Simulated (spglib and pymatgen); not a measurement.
```yaml
crystal:
  lattice:
    - [6.22388, 0.00000, 0.00000]
    - [0.00000, 6.15624, 0.00000]
    - [-0.00350, 0.00000, 8.71292]
  atoms:
    - { symbol: Ba, position: [0.50480, 0.00000, 0.24750] }
    - { symbol: Ba, position: [0.49520, 0.00000, 0.75250] }
    - { symbol: Ba, position: [0.00620, 0.50000, 0.75280] }
    - { symbol: Ba, position: [0.99380, 0.50000, 0.24720] }
    - { symbol: Bi, position: [0.50000, 0.50000, 0.50000] }
    - { symbol: Pb, position: [0.00000, 0.00000, 0.50000] }
    - { symbol: Pb, position: [0.50000, 0.50000, 0.00000] }
    - { symbol: Pb, position: [0.00000, 0.00000, 0.00000] }
    - { symbol: O, position: [0.06540, 0.00000, 0.24840] }
    - { symbol: O, position: [0.93460, 0.00000, 0.75160] }
    - { symbol: O, position: [0.56550, 0.50000, 0.74900] }
    - { symbol: O, position: [0.43450, 0.50000, 0.25100] }
    - { symbol: O, position: [0.25240, 0.25140, 0.53530] }
    - { symbol: O, position: [0.74760, 0.74860, 0.46470] }
    - { symbol: O, position: [0.74760, 0.25140, 0.46470] }
    - { symbol: O, position: [0.25240, 0.74860, 0.53530] }
    - { symbol: O, position: [0.74940, 0.74940, 0.03780] }
    - { symbol: O, position: [0.25060, 0.25060, 0.96220] }
    - { symbol: O, position: [0.25060, 0.74940, 0.96220] }
    - { symbol: O, position: [0.74940, 0.25060, 0.03780] }
```

Give the reciprocal lattice vectors (with 2π) and the volume of the Brillouin zone.

rows in 1/Å:
```
1.0095  0.0000  0.0004
0.0000  1.0206  0.0000
0.0000  0.0000  0.7211
```

Zone volume 0.7430 Å⁻³.

Reduce the Γ-centred 4×4×4 Monkhorst–Pack mesh by symmetry and time reversal: how many points are left?

30 of 64.

The structure is the DFT-relaxed one (GGA, GGA+U or r2SCAN) of Materials Project entry mp-1228450. By spglib and pymatgen, symprec 0.01 Å.
